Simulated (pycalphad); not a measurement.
Source of the numbers: pycalphad with the COST 507 light-alloy database (1999); pressure 1 atm. These are 1990s assessments: newer ones move some temperatures and phases. Phase fractions are per mole of atoms.

Q: Give the equilibrium state of Zn-1.26Cu (at.%) at 550 K.

A: HCP_ZN, fraction 0.980, with 1.0 Cu at.%; HCP_A3, fraction 0.020, with 13.6 Cu at.%.

HCP_A3 is hcp; HCP_ZN is hcp (Zn). In Cu-Zn the hcp model also describes the ε phase near CuZn₄.
